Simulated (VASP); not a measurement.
# TiPb with SCAN + D4: from relaxation to properties, part 2 of 3

What structure does TiPb take at this level, and what are its properties? The cell is invented: it takes the structure of COD entry 7221237, NiHg (space group 123 there), with all of its atoms replaced by other elements, volume scaled by an estimate. It may not be a known or stable phase. Left out of this account: 1 further run (phonons: its modes failed a check).

VASP 6.6.1; SCAN with D4; plane waves and PAW (Pb_d, Ti_sv); invented cell.

Still holding for the runs below: The k-mesh is coarse for a metal.

So far. Step 2 (Relaxing cell and atoms (SCAN + D4)): It ends with forces that vanish by symmetry and a pressure of 0.03 GPa. The relaxed cell has a = 3.167, c = 4.070 Å (conventional setting).

## Step 3: Second relaxation

The basis stayed that of the start cell while the cell moved. A rerun from the cell reached resets it; the error of the finite cutoff stays. The mesh changes with the cell too.

Contents of INCAR:

```
SYSTEM = TiPb
PREC = Accurate
ENCUT = 400
EDIFF = 1E-06
NELM = 100
ISMEAR = 1
SIGMA = 0.2
LREAL = .FALSE.
ALGO = Normal
METAGGA = SCAN
IVDW = 13
LASPH = .TRUE.
LORBIT = 11
LWAVE = .FALSE.
LCHARG = .FALSE.
IBRION = 2
NSW = 60
ISIF = 3
EDIFFG = -0.01
```

Contents of POSCAR:

```
TiPb
1.0
    3.1667157450      0.0000000000      0.0000000000
    0.0000000000      3.1667157450      0.0000000000
    0.0000000000      0.0000000000      4.0697902677
Pb Ti
1 1
Direct
    0.0000000000      0.0000000000      0.0000000000
    0.5000000000      0.5000000000      0.5000000000
```

Contents of KPOINTS:

```
Automatic mesh
0
Gamma
6 6 5
0 0 0
```

PAW data sets: Pb_d and Ti_sv (PBE family, release 64).

Run with:

```
$ mpirun -np 1 vasp_std
```

What it wrote:

```text
[banner, memory and clock lines left out]
running    1 mpi-ranks, on    1 nodes
 distrk:  each k-point on    1 cores,    1 groups
 distr:  one band on    1 cores,    1 groups

 POSCAR found type information on POSCAR PbTi
 POSCAR found :  2 types and       2 ions
 [... a notice as in an earlier step ...]

 LDA part: xc-table for (None), standard interpolation
 POSCAR, INCAR and KPOINTS ok, starting setup
 FFT: planning ... GRIDC
 FFT: planning ... GRID_SOFT
 FFT: planning ... GRID
 WAVECAR not read
 entering main loop
       N       E                     dE             d eps       ncg     rms          rms(c)
DAV:   1     0.169745310413E+03    0.16975E+03   -0.12531E+04  1028   0.170E+03
DAV:   2    -0.770123368345E+02   -0.24676E+03   -0.24436E+03  1024   0.450E+02
DAV:   3    -0.979569951205E+02   -0.20945E+02   -0.20726E+02  1858   0.134E+02
DAV:   4    -0.993453595570E+02   -0.13884E+01   -0.13781E+01  1248   0.237E+01
DAV:   5    -0.994796451744E+02   -0.13429E+00   -0.13346E+00  1595   0.661E+00    0.982E+00
DAV:   6    -0.918227373626E+02    0.76569E+01   -0.18909E+01  1326   0.498E+01    0.285E+00
DAV:   7    -0.918328083429E+02   -0.10071E-01   -0.15514E+00  1298   0.103E+01    0.138E+00
DAV:   8    -0.918221571179E+02    0.10651E-01   -0.10032E-01  1185   0.284E+00    0.577E-01
DAV:   9    -0.918267366856E+02   -0.45796E-02   -0.48316E-02  1226   0.190E+00    0.270E-01
DAV:  10    -0.918257554841E+02    0.98120E-03   -0.10444E-02  1292   0.864E-01    0.738E-02
DAV:  11    -0.918257788858E+02   -0.23402E-04   -0.13239E-03  1325   0.316E-01    0.242E-02
DAV:  12    -0.918258146893E+02   -0.35804E-04   -0.24282E-04  1251   0.113E-01    0.217E-02
DAV:  13    -0.918258177455E+02   -0.30562E-05   -0.25897E-05  1364   0.431E-02    0.135E-02
DAV:  14    -0.918258192004E+02   -0.14549E-05   -0.20818E-05  1361   0.372E-02    0.167E-03
DAV:  15    -0.918258181841E+02    0.10163E-05   -0.20777E-06   849   0.121E-02    0.129E-03
DAV:  16    -0.918258201716E+02   -0.19875E-05   -0.16818E-07   532   0.545E-03    0.672E-04
DAV:  17    -0.918258206927E+02   -0.52109E-06   -0.10127E-07   522   0.328E-03
   1 F= -.92022559E+02 E0= -.92022718E+02  d E =-.920226E+02
 curvature:   0.00 expect dE= 0.000E+00 dE for cont linesearch  0.000E+00
 trial: gam= 0.00000 g(F)=  0.000E+00 g(S)=  0.766E-03 ort = 0.000E+00 (trialstep = 0.100E+01)
 search vector abs. value=  0.766E-03
 bond charge predicted
       N       E                     dE             d eps       ncg     rms          rms(c)
DAV:   1    -0.918381206369E+02   -0.12300E-01   -0.35040E-01  1182   0.104E+01    0.692E-01
DAV:   2    -0.918300260479E+02    0.80946E-02   -0.44607E-02  1117   0.301E+00    0.264E-01
DAV:   3    -0.918269298813E+02    0.30962E-02   -0.12898E-02  1321   0.120E+00    0.772E-02
DAV:   4    -0.918270256320E+02   -0.95751E-04   -0.17703E-03  1489   0.364E-01    0.494E-02
DAV:   5    -0.918270274672E+02   -0.18352E-05   -0.58764E-04  1390   0.216E-01    0.373E-02
DAV:   6    -0.918270711559E+02   -0.43689E-04   -0.11141E-04  1455   0.738E-02    0.253E-02
DAV:   7    -0.918270869121E+02   -0.15756E-04   -0.53481E-05  1491   0.649E-02    0.688E-03
DAV:   8    -0.918270842256E+02    0.26865E-05   -0.32410E-06   958   0.184E-02    0.191E-03
DAV:   9    -0.918270823714E+02    0.18542E-05   -0.62301E-07   538   0.982E-03    0.777E-04
DAV:  10    -0.918270811189E+02    0.12524E-05   -0.20803E-07   519   0.583E-03    0.233E-04
DAV:  11    -0.918270809155E+02    0.20347E-06   -0.99374E-08   519   0.406E-03
   2 F= -.92022810E+02 E0= -.92023107E+02  d E =-.250593E-03
[...]
3 F= -.92022843E+02 E0= -.92023101E+02  d E =-.283439E-03
[...]
4 F= -.92022838E+02 E0= -.92023088E+02  d E =-.278342E-03
[...]
5 F= -.92022842E+02 E0= -.92023098E+02  d E =-.282293E-03
[...]
6 F= -.92022842E+02 E0= -.92023101E+02  d E =-.282710E-03
 curvature:  -0.29 expect dE=-0.497E-04 dE for cont linesearch -0.117E-05
 ZBRENT: accuracy reached
 trial: gam= 0.15075 g(F)=  0.100E-64 g(S)=  0.171E-03 ort = 0.555E-04 (trialstep = 0.944E+00)
 search vector abs. value=  0.205E-03
 bond charge predicted
       N       E                     dE             d eps       ncg     rms          rms(c)
DAV:   1    -0.918275868597E+02   -0.75335E-03   -0.43009E-02  1071   0.310E+00    0.200E-01
DAV:   2    -0.918270233152E+02    0.56354E-03   -0.35165E-03  1100   0.721E-01    0.923E-02
DAV:   3    -0.918267989720E+02    0.22434E-03   -0.57078E-04  1321   0.287E-01    0.419E-02
DAV:   4    -0.918267622129E+02    0.36759E-04   -0.17874E-04  1515   0.149E-01    0.132E-02
DAV:   5    -0.918267830683E+02   -0.20855E-04   -0.22896E-05  1244   0.485E-02    0.671E-03
DAV:   6    -0.918267963899E+02   -0.13322E-04   -0.57267E-06   988   0.224E-02    0.244E-03
DAV:   7    -0.918267996962E+02   -0.33063E-05   -0.92509E-07   603   0.119E-02    0.124E-03
DAV:   8    -0.918268033703E+02   -0.36741E-05   -0.31920E-07   513   0.654E-03    0.324E-04
DAV:   9    -0.918268038630E+02   -0.49268E-06   -0.86932E-08   512   0.406E-03
   7 F= -.92023008E+02 E0= -.92023249E+02  d E =-.166140E-03
 trial-energy change:   -0.000166  1 .order   -0.000094   -0.000169   -0.000019
 step:   0.9748(harm=  1.0655)  dis= 0.00000  next Energy=   -92.023008 (dE=-0.166E-03)
 reached required accuracy - stopping structural energy minimisation
```

It took 3 min on 1 MPI rank of Intel Xeon Platinum 8375C at 2.90GHz (Ice Lake), shared host; peak memory 0.16 GiB.

From OUTCAR (step 3):

```text
  LATTYP: Found a simple tetragonal cell.
 ALAT       =     3.1667157450
 C/A-ratio  =     1.2851770084

The static configuration has the point symmetry D_4h.

 Found     30 irreducible k-points:

   k-points           NKPTS =     30   k-points in BZ     NKDIM =     30   number of bands    NBANDS=     17

   dimension x,y,z NGX =    24 NGY =   24 NGZ =   28
   dimension x,y,z NGXF=    48 NGYF=   48 NGZF=   56

   ENCUT  =  400.0 eV  29.40 Ry    5.42 a.u.   5.16  5.16  6.64*2*pi/ulx,y,z

   NELECT =      26.0000    total number of electrons

 E-fermi :   9.7381

 k-point     1 :       0.0000    0.0000    0.0000
  band No.  band energies     occupation
    ...
      9      -7.5244      2.00000
     10      -3.2233      2.00000
     11       8.1362      2.00000
     12       8.2024      2.00000
     13       8.5311      2.00000
     14      11.0638     -0.00000
     15      11.0641     -0.00000
     16      11.8748     -0.00000
     17      14.0150      0.00000

 k-point     2 :       0.1667    0.0000    0.0000
  band No.  band energies     occupation
    ...
      9      -7.5817      2.00000
     10      -2.7593      2.00000
     11       8.0169      2.00000
     12       8.2680      2.00000
     13       8.3677      2.00000
     14      11.0612     -0.00000
     15      11.3496     -0.00000
     16      11.3655     -0.00000
     17      11.6669     -0.00000

  DFT-D4 for vdW energy calculation

  Edisp (eV):   -0.19620

  Total      -0.00409    -0.00409     0.00755     0.00000    -0.00000     0.00000
  in kB      -0.16020    -0.16020     0.29567     0.00000    -0.00000     0.00000
  external pressure =       -0.01 kB  Pullay stress =        0.00 kB

  energy-cutoff  :      400.00
  volume of cell :       40.93
      direct lattice vectors                 reciprocal lattice vectors
     3.164402640  0.000000000  0.000000000     0.316015411  0.000000000  0.000000000
     0.000000000  3.164402640 -0.000000000     0.000000000  0.316015411 -0.000000000
     0.000000000  0.000000000  4.087335723    -0.000000000  0.000000000  0.244658151

 POSITION                                       TOTAL-FORCE (eV/Angst)
 -----------------------------------------------------------------------------------
      0.00000      0.00000     -0.00000         0.000000      0.000000      0.000000
      1.58220      1.58220      2.04367         0.000000     -0.000000      0.000000
 -----------------------------------------------------------------------------------
    total drift:                                0.000000      0.000000     -0.000000

  FREE ENERGIE OF THE ION-ELECTRON SYSTEM (eV)
  ---------------------------------------------------
  free  energy   TOTEN  =       -92.0230081047 eV

  energy  without entropy=      -92.0237310154  energy(sigma->0) =      -92.02324907

 total charge
# of ion       s       p       d       tot
------------------------------------------
    1        1.306   1.119   9.809  12.234
    2        2.148   6.072   1.902  10.122
--------------------------------------------------
tot          3.454   7.191  11.711  22.356

[... 2 parts as in an earlier step ...]

[... 7 further parts left out ...]
```

CONTCAR:

```
TiPb
   1.00000000000000
     3.1644026399554526    0.0000000000000000    0.0000000000000000
     0.0000000000000000    3.1644026399554526   -0.0000000000000000
     0.0000000000000000    0.0000000000000000    4.0873357233639300
  Pb              Ti
     1     1
Direct
     0.0000000000000000    0.0000000000000000    0.0000000000000000
     0.5000000000000000    0.5000000000000000    0.5000000000000000
```

Relaxation path:

| step | energy less that of the first step (eV) | largest force (eV/Å) | pressure (GPa) | volume (Å³) |
| --- | --- | --- | --- | --- |
| 1 | 0.0000 | 0.0000 | 0.30 | 40.81 |
| 2 | -0.0003 | 0.0000 | -0.28 | 41.04 |
| 3 | -0.0003 | 0.0000 | -0.20 | 40.98 |
| 4 | -0.0003 | 0.0000 | -0.11 | 40.96 |
| 5 | -0.0003 | 0.0000 | -0.10 | 40.97 |
| 6 | -0.0003 | 0.0000 | -0.11 | 40.97 |
| 7 | -0.0004 | 0.0000 | 0.00 | 40.93 |

| conventional cell, symmetrised | before | after | change |
| --- | --- | --- | --- |
| a (Å) | 3.167 | 3.164 | -0.1 % |
| b (Å) | 3.167 | 3.164 | -0.1 % |
| c (Å) | 4.070 | 4.087 | +0.4 % |
| volume (Å³/atom) | 20.41 | 20.46 | +0.3 % |

The relaxed structure:

```xyz
2
Lattice="3.1644 0.0000 0.0000 0.0000 3.1644 0.0000 0.0000 0.0000 4.0873" Properties=species:S:1:pos:R:3 pbc="T T T"
Pb    0.0000    0.0000    0.0000
Ti    1.5822    1.5822    2.0437
```

Numbers from this step:

```
irreducible k-points            : 30
free energy (TOTEN)             : -92.0230 eV
energy at zero smearing         : -92.0232 eV
Fermi energy                    : 9.738 eV
pressure                        : -8.24e-4 GPa
SCF cycles over all ionic steps : 61
```

It ends with forces that vanish by symmetry and a pressure of 0.00 GPa.

## Step 4: Density, ELF and potential (SCAN + D4)

A single point on the relaxed cell gives a clean self-consistent state, with density, ELF and potential written out.

Changes to INCAR since step 3:

```diff
@@ -14,6 +14,5 @@
 LWAVE = .FALSE.
-LCHARG = .FALSE.
-IBRION = 2
-NSW = 60
-ISIF = 3
-EDIFFG = -0.01
+LCHARG = .TRUE.
+ISIF = 2
+LELF = .TRUE.
+LVHAR = .TRUE.
```

Contents of POSCAR:

```
TiPb
1.0
    3.1644026400      0.0000000000      0.0000000000
    0.0000000000      3.1644026400      0.0000000000
    0.0000000000      0.0000000000      4.0873357234
Pb Ti
1 1
Direct
    0.0000000000      0.0000000000      0.0000000000
    0.5000000000      0.5000000000      0.5000000000
```

KPOINTS is that of step 3.

Run with:

```
$ mpirun -np 1 vasp_std
```

What it wrote:

```text
[... set-up lines as in an earlier step ...]
 entering main loop
       N       E                     dE             d eps       ncg     rms          rms(c)
DAV:   1     0.171510741912E+03    0.17151E+03   -0.12462E+04  1028   0.167E+03
DAV:   2    -0.770373721763E+02   -0.24855E+03   -0.24596E+03  1024   0.459E+02
DAV:   3    -0.978663662078E+02   -0.20829E+02   -0.20497E+02  1917   0.136E+02
DAV:   4    -0.993660383310E+02   -0.14997E+01   -0.14733E+01  1266   0.237E+01
DAV:   5    -0.994800412584E+02   -0.11400E+00   -0.11381E+00  1660   0.599E+00    0.979E+00
DAV:   6    -0.918210533632E+02    0.76590E+01   -0.18949E+01  1322   0.498E+01    0.285E+00
DAV:   7    -0.918330686827E+02   -0.12015E-01   -0.15720E+00  1284   0.103E+01    0.138E+00
DAV:   8    -0.918236699824E+02    0.93987E-02   -0.10372E-01  1159   0.290E+00    0.572E-01
DAV:   9    -0.918280235783E+02   -0.43536E-02   -0.48042E-02  1220   0.189E+00    0.270E-01
DAV:  10    -0.918270571022E+02    0.96648E-03   -0.98396E-03  1277   0.830E-01    0.688E-02
DAV:  11    -0.918270498991E+02    0.72031E-05   -0.12927E-03  1340   0.309E-01    0.198E-02
DAV:  12    -0.918270796737E+02   -0.29775E-04   -0.23437E-04  1317   0.111E-01    0.211E-02
DAV:  13    -0.918270823559E+02   -0.26822E-05   -0.21590E-05  1323   0.402E-02    0.134E-02
DAV:  14    -0.918270816969E+02    0.65899E-06   -0.20910E-05  1381   0.371E-02    0.147E-03
DAV:  15    -0.918270814719E+02    0.22501E-06   -0.17391E-06   820   0.112E-02
   1 F= -.92023286E+02 E0= -.92023529E+02  d E =0.729542E-03
```

The job ended after 43 s (1 MPI rank; peak memory 0.16 GiB).

Parts of OUTCAR (step 4):

```text
  LATTYP: Found a simple tetragonal cell.
 ALAT       =     3.1644026400
 C/A-ratio  =     1.2916610774

The static configuration has the point symmetry D_4h.

 Found     30 irreducible k-points:

   ENCUT  =  400.0 eV  29.40 Ry    5.42 a.u.   5.16  5.16  6.67*2*pi/ulx,y,z

   NELECT =      26.0000    total number of electrons

 E-fermi :   9.7382

 k-point     1 :       0.0000    0.0000    0.0000
  band No.  band energies     occupation
    ...
      9      -7.5246      2.00000
     10      -3.2238      2.00000
     11       8.1362      2.00000
     12       8.2020      2.00000
     13       8.5311      2.00000
     14      11.0637     -0.00000
     15      11.0639     -0.00000
     16      11.8751     -0.00000
     17      14.0151      0.00000

 k-point     2 :       0.1667    0.0000    0.0000
  band No.  band energies     occupation
    ...
      9      -7.5819      2.00000
     10      -2.7597      2.00000
     11       8.0167      2.00000
     12       8.2681      2.00000
     13       8.3678      2.00000
     14      11.0614     -0.00000
     15      11.3498     -0.00000
     16      11.3654     -0.00000
     17      11.6671     -0.00000

  DFT-D4 for vdW energy calculation

  Edisp (eV):   -0.19620

  Total      -0.00352    -0.00352     0.01090     0.00000    -0.00000     0.00000
  in kB      -0.13766    -0.13766     0.42663     0.00000    -0.00000     0.00000
  external pressure =        0.05 kB  Pullay stress =        0.00 kB

  energy-cutoff  :      400.00
  volume of cell :       40.93
      direct lattice vectors                 reciprocal lattice vectors
     3.164402640  0.000000000  0.000000000     0.316015411  0.000000000  0.000000000
     0.000000000  3.164402640  0.000000000     0.000000000  0.316015411  0.000000000
     0.000000000  0.000000000  4.087335723     0.000000000  0.000000000  0.244658151

 POSITION                                       TOTAL-FORCE (eV/Angst)
 -----------------------------------------------------------------------------------
      0.00000      0.00000      0.00000         0.000000      0.000000      0.000000
      1.58220      1.58220      2.04367         0.000000      0.000000      0.000000
 -----------------------------------------------------------------------------------
    total drift:                                0.000000      0.000000     -0.000000

  FREE ENERGIE OF THE ION-ELECTRON SYSTEM (eV)
  ---------------------------------------------------
  free  energy   TOTEN  =       -92.0232857137 eV

  energy  without entropy=      -92.0240152553  energy(sigma->0) =      -92.02352889

[... 6 parts as in an earlier step ...]

[... 5 further parts left out ...]
```

Numbers from this step:

* SCF cycles: 15
* free energy (TOTEN): -92.0233 eV
* energy at zero smearing: -92.0235 eV
* pressure: 0.005044 GPa

Valence electrons inside each PAW sphere by angular momentum. Sphere charges, by row:

| atom | s (e) | p (e) | d (e) | tot (e) |
| --- | --- | --- | --- | --- |
| Pb1 | 1.306 | 1.119 | 9.809 | 12.23 |
| Ti2 | 2.148 | 6.072 | 1.902 | 10.12 |

Electrostatic potential energy in the ac plane at fractional y = 0.000, with atoms of Pb within 0.2 Å of it. With pseudopotentials it is smooth inside the atoms' cores, unlike the true potential.

Ten even steps from '_' (-88 eV) to '@' (2 eV):
```
______::++##@@@@@@@@@@##++::____
____..--**%%@@@@@@@@@@%%**--..__
::::--++##@@@@@@@@@@@@@@##++--::
==++**##%%@@@@@@@@@@@@@@%%##**++
####%%@@@@@@@@@@@@@@@@@@@@@@%%##
@@@@@@@@@@@@@@@@@@@@@@@@@@@@@@@@
@@@@@@@@@@@@@@@@@@@@@@@@@@@@@@@@
@@@@@@@@@@@@@@@@@@@@@@@@@@@@@@@@
@@@@@@@@@@@@@@@@@@@@@@@@@@@@@@@@
@@@@@@@@@@@@@@@@@@@@@@@@@@@@@@@@
@@@@@@@@@@@@@@@@@@@@@@@@@@@@@@@@
@@@@@@@@@@@@@@@@@@@@@@@@@@@@@@@@
@@@@@@@@@@@@@@@@@@@@@@@@@@@@@@@@
@@@@@@@@@@@@@@@@@@@@@@@@@@@@@@@@
@@@@@@@@@@@@@@@@@@@@@@@@@@@@@@@@
####%%@@@@@@@@@@@@@@@@@@@@@@%%##
==++**##%%@@@@@@@@@@@@@@%%##**++
::::--++##@@@@@@@@@@@@@@##++--::
____..--**%%@@@@@@@@@@%%**--..__
______::++##@@@@@@@@@@##++::____
______::==##@@@@@@@@@@##==::____
```
Columns run along a (3.2 Å; values clipped at the 3rd and 97th percentile), rows up along c (4.1 Å). Atoms in or near the plane, at fractional coordinates: Pb at (0.00, 0.00).

Valence density in the ac plane at fractional y = 0.000, with atoms of Pb within 0.2 Å of it. It is the smooth field of the valence electrons, not physical close to the nuclei.

Values in e/Å³, 18 rows by 16 columns, each cell a mean:
```
7.1 6.4 4.8 3.0 1.5 0.7 0.4 0.2 0.2 0.2 0.4 0.7 1.5 3.0 4.8 6.4
4.9 4.4 3.4 2.1 1.1 0.5 0.3 0.2 0.2 0.2 0.3 0.5 1.1 2.1 3.4 4.4
2.8 2.5 1.9 1.2 0.7 0.4 0.3 0.2 0.2 0.2 0.3 0.4 0.7 1.2 1.9 2.5
1.2 1.1 0.9 0.6 0.4 0.3 0.2 0.2 0.2 0.2 0.2 0.3 0.4 0.6 0.9 1.1
0.5 0.5 0.4 0.3 0.3 0.2 0.2 0.2 0.2 0.2 0.2 0.2 0.3 0.3 0.4 0.5
0.3 0.3 0.2 0.2 0.2 0.2 0.2 0.2 0.2 0.2 0.2 0.2 0.2 0.2 0.2 0.3
0.2 0.2 0.2 0.2 0.1 0.2 0.2 0.2 0.2 0.2 0.2 0.2 0.1 0.2 0.2 0.2
0.1 0.1 0.1 0.1 0.1 0.1 0.2 0.2 0.2 0.2 0.2 0.1 0.1 0.1 0.1 0.1
0.1 0.1 0.1 0.1 0.1 0.1 0.2 0.2 0.2 0.2 0.2 0.1 0.1 0.1 0.1 0.1
0.1 0.1 0.1 0.1 0.1 0.1 0.2 0.2 0.2 0.2 0.2 0.1 0.1 0.1 0.1 0.1
0.2 0.2 0.2 0.1 0.1 0.2 0.2 0.2 0.2 0.2 0.2 0.2 0.1 0.1 0.2 0.2
0.2 0.2 0.2 0.2 0.2 0.2 0.2 0.2 0.2 0.2 0.2 0.2 0.2 0.2 0.2 0.2
0.5 0.4 0.4 0.3 0.3 0.2 0.2 0.2 0.2 0.2 0.2 0.2 0.3 0.3 0.4 0.4
1.1 1.0 0.8 0.6 0.4 0.3 0.2 0.2 0.2 0.2 0.2 0.3 0.4 0.6 0.8 1.0
2.5 2.3 1.7 1.1 0.6 0.4 0.3 0.2 0.2 0.2 0.3 0.4 0.6 1.1 1.7 2.3
4.6 4.2 3.2 2.0 1.0 0.5 0.3 0.2 0.2 0.2 0.3 0.5 1.0 2.0 3.2 4.2
6.8 6.2 4.6 2.9 1.5 0.7 0.3 0.2 0.2 0.2 0.3 0.7 1.5 2.9 4.6 6.2
8.1 7.3 5.4 3.4 1.7 0.7 0.4 0.2 0.2 0.2 0.4 0.7 1.7 3.4 5.4 7.3
```
Columns run along a (3.2 Å), rows up along c (4.1 Å). Atoms in or near the plane, at fractional coordinates: Pb at (0.00, 0.00).

ELF in the ac plane at fractional y = 0.000, with atoms of Pb within 0.2 Å of it. It is the smooth field of the valence electrons, not physical close to the nuclei.

Values, 18 rows by 16 columns, each cell a mean:
```
0.14 0.09 0.13 0.30 0.47 0.46 0.33 0.27 0.25 0.27 0.33 0.46 0.47 0.30 0.13 0.09
0.13 0.16 0.27 0.42 0.50 0.43 0.34 0.30 0.28 0.30 0.34 0.43 0.50 0.42 0.27 0.16
0.34 0.37 0.44 0.50 0.48 0.40 0.37 0.35 0.33 0.35 0.37 0.40 0.48 0.50 0.44 0.37
0.49 0.49 0.50 0.47 0.43 0.41 0.41 0.39 0.37 0.39 0.41 0.41 0.43 0.47 0.50 0.49
0.45 0.45 0.43 0.42 0.42 0.43 0.42 0.40 0.40 0.40 0.42 0.43 0.42 0.42 0.43 0.45
0.41 0.42 0.42 0.43 0.43 0.42 0.42 0.42 0.43 0.42 0.42 0.42 0.43 0.43 0.42 0.42
0.39 0.39 0.39 0.38 0.37 0.39 0.42 0.45 0.45 0.45 0.42 0.39 0.37 0.38 0.39 0.39
0.29 0.30 0.30 0.30 0.32 0.37 0.43 0.47 0.48 0.47 0.43 0.37 0.32 0.30 0.30 0.30
0.25 0.25 0.25 0.26 0.29 0.36 0.43 0.48 0.50 0.48 0.43 0.36 0.29 0.26 0.25 0.25
0.28 0.29 0.29 0.29 0.31 0.37 0.43 0.47 0.48 0.47 0.43 0.37 0.31 0.29 0.29 0.29
0.38 0.38 0.38 0.37 0.37 0.39 0.42 0.45 0.46 0.45 0.42 0.39 0.37 0.37 0.38 0.38
0.41 0.41 0.42 0.43 0.42 0.41 0.42 0.43 0.43 0.43 0.42 0.41 0.42 0.43 0.42 0.41
0.44 0.43 0.42 0.42 0.43 0.43 0.42 0.41 0.41 0.41 0.42 0.43 0.43 0.42 0.42 0.43
0.50 0.50 0.49 0.46 0.42 0.41 0.41 0.39 0.38 0.39 0.41 0.41 0.42 0.46 0.49 0.50
0.37 0.40 0.46 0.50 0.47 0.40 0.37 0.36 0.33 0.36 0.37 0.40 0.47 0.50 0.46 0.40
0.16 0.19 0.29 0.43 0.50 0.43 0.34 0.31 0.29 0.31 0.34 0.43 0.50 0.43 0.29 0.19
0.13 0.09 0.14 0.32 0.48 0.46 0.33 0.27 0.25 0.27 0.33 0.46 0.48 0.32 0.14 0.09
0.43 0.14 0.09 0.26 0.45 0.47 0.33 0.26 0.24 0.26 0.33 0.47 0.45 0.26 0.09 0.14
```
Columns run along a (3.2 Å), rows up along c (4.1 Å). Atoms in or near the plane, at fractional coordinates: Pb at (0.00, 0.00).

In this run the pressure is 0.01 GPa, small enough to go on.

[end of part 2 of 3]

[Lines on the potential files, build, host, timing and source positions are cut from VASP's logs without a mark.]

[Logs are printed without paths, hosts, clocks, repeated set-up lines and the standing remarks that a program may print on its own settings, such as how far it seeks lower states.]

[Hosts, paths, dates, database ids (printed as entryN), source tags and the programs' standing remarks are cut or masked in the printed files.]

[A measured line is paired with the nearest computed mode of its activity, which favours agreement.]

[In band tables of VASP the shares of atoms and orbitals are scaled to a sum of 1 inside the atoms' spheres.]
